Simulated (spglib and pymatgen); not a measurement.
The cell below is in an arbitrary setting: basis, origin, orientation and order of atoms are not standard.

```yaml
crystal:
  lattice:
    - [-2.73330, -2.88383, 0.80762]
    - [1.49470, -7.17416, -10.38083]
    - [5.65088, -16.18611, -18.31652]
  atoms:
    - { symbol: Cu, position: [0.86682, 0.46157, 0.60396] }
    - { symbol: Cu, position: [0.97182, 0.46157, 0.49896] }
    - { symbol: Cu, position: [0.36682, 0.46157, 0.10396] }
    - { symbol: Cu, position: [0.66932, 0.46157, 0.80146] }
    - { symbol: Cu, position: [0.47182, 0.46157, 0.99896] }
    - { symbol: Cu, position: [0.16932, 0.46157, 0.30146] }
    - { symbol: Eu, position: [0.06820, 0.46157, 0.90258] }
    - { symbol: Eu, position: [0.77044, 0.46157, 0.20034] }
    - { symbol: P, position: [0.91932, 0.46157, 0.05146] }
    - { symbol: P, position: [0.31420, 0.46157, 0.65658] }
    - { symbol: P, position: [0.52444, 0.46157, 0.44634] }
    - { symbol: P, position: [0.22158, 0.46157, 0.74920] }
    - { symbol: P, position: [0.61706, 0.46157, 0.35372] }
```

### Question
Determine the space group and list the independent atoms.

### Answer
Tetragonal, point group 4/mmm, Pearson symbol tI26; the primitive cell holds 13 atoms. Sites, in one of the equivalent choices of origin:

Space group I4/mmm (No. 139); a = b = 4.055 Å, c = 24.758 Å, α = β = γ = 90.00°

| atom | site | symmetry | x | y | z |
|---|---|---|---|---|---|
| Eu | 4e | 4mm | 0.0000 | 0.0000 | 0.3511 |
| Cu | 8g | 2mm. | 0.0000 | 0.5000 | 0.0525 |
| Cu | 4d | -4m2 | 0.0000 | 0.5000 | 0.2500 |
| P | 2b | 4/mmm | 0.0000 | 0.0000 | 0.5000 |
| P | 4e | 4mm | 0.0000 | 0.0000 | 0.1051 |
| P | 4e | 4mm | 0.0000 | 0.0000 | 0.1977 |

Structure: Materials Project mp-1103514, relaxed with DFT. (spglib and pymatgen; tolerance 0.01 Å.)
